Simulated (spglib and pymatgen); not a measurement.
Space group Pbca (No. 61); a = 5.6803 Å, b = 7.2450 Å, c = 7.5709 Å, α = 90.00°, β = 90.00°, γ = 90.00°

```json
[
 {"atom": "Zn", "site": "8c", "symmetry": "1", "x": "0.4619", "y": "0.3849", "z": "0.3667"},
 {"atom": "As", "site": "8c", "symmetry": "1", "x": "0.1363", "y": "0.0743", "z": "0.1010"}
]
```

**Question.** What layers does a cut along (100) meet, and what is the surface unit cell?

**Answer.** Surface mesh 7.245 Å × 7.571 Å, angle 90.0°, area 54.85 Å². The stacking repeats (up to a lateral shift) every 5.680 Å. Layers (atoms within 0.1 Å grouped), per mesh:

```json
[
 {"layer": "1", "height (Å)": "0.00", "atoms": "As2", "gap to next (Å)": "0.56"},
 {"layer": "2", "height (Å)": "0.56", "atoms": "Zn2", "gap to next (Å)": "0.43"},
 {"layer": "3", "height (Å)": "0.99", "atoms": "Zn2", "gap to next (Å)": "0.56"},
 {"layer": "4", "height (Å)": "1.55", "atoms": "As2", "gap to next (Å)": "1.29"},
 {"layer": "5", "height (Å)": "2.84", "atoms": "As2", "gap to next (Å)": "0.56"},
 {"layer": "6", "height (Å)": "3.40", "atoms": "Zn2", "gap to next (Å)": "0.43"},
 {"layer": "7", "height (Å)": "3.83", "atoms": "Zn2", "gap to next (Å)": "0.56"},
 {"layer": "8", "height (Å)": "4.39", "atoms": "As2", "gap to next (Å)": "1.29"}
]
```

Coordinates from mp-7372 of the Materials Project (computed, not measured). By spglib and pymatgen, symprec 0.01 Å.
